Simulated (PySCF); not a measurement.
Gas-phase reaction: 5 SF₃ = S₂ + 3 SF₅

Method: PySCF energies (xtb for GFN2) plus ideal-gas RRHO corrections (1 bar). 'Table' is the NASA 1993 thermochemical table (part measured, part estimated). After a fit of one offset per element over all species, the range-separated, M06-2X, PBE0/def2-QZVP and CCSD(T)/def2-TZVPP enthalpies, where run, lie to one side of the table for SF₃ (+47 kJ/mol), SF₅ (+45 kJ/mol): a fault of the table's entry, another state or a shared error of the levels is possible; this was not checked at source. † marks an energy on the PBE0/def2-TZVP geometry and frequencies; other levels use their own. CCSD(T) freezes the core. 6-31G* has spherical d functions here. Open shells (unrestricted): SF₃ (multiplicity 2), S₂ (multiplicity 3), SF₅ (multiplicity 2). GFN2 has no spin-polarisation term. B3LYP is the form with VWN-RPA correlation. For this reaction the table lies outside the span of B3LYP, M06-2X, MP2, PBE0, r2SCAN, ωB97M-V, ωB97X-V in their largest bases here; which side is off was not settled. CCSD(T) isn't extrapolated to the basis-set limit. The table's entry may be an old estimate for SF₃, S₂, SF₅ (not checked at source). Warning, point group unlike the PBE0 one: SF₃ (GFN2-xTB).

```
level               ΔH°(298 K), kJ
------------------  --------------
table                        -81.8
B3LYP/6-31G*                -157.4
B3LYP/def2-TZVP†               ___
BLYP/def2-TZVP†               13.6
CCSD(T)/def2-SVP†           -207.6
GFN2-xTB                       ___
HF/6-31G*                      ___
PBE/def2-SVP                -106.5
ωB97X-V/def2-TZVP†             ___
```

### Question
Complete the blanks.

### Answer

- B3LYP/def2-TZVP†, ΔH°(298 K), kJ: -93.5
- GFN2-xTB, ΔH°(298 K), kJ: -607.3
- HF/6-31G*, ΔH°(298 K), kJ: -240.6
- ωB97X-V/def2-TZVP†, ΔH°(298 K), kJ: -191.7
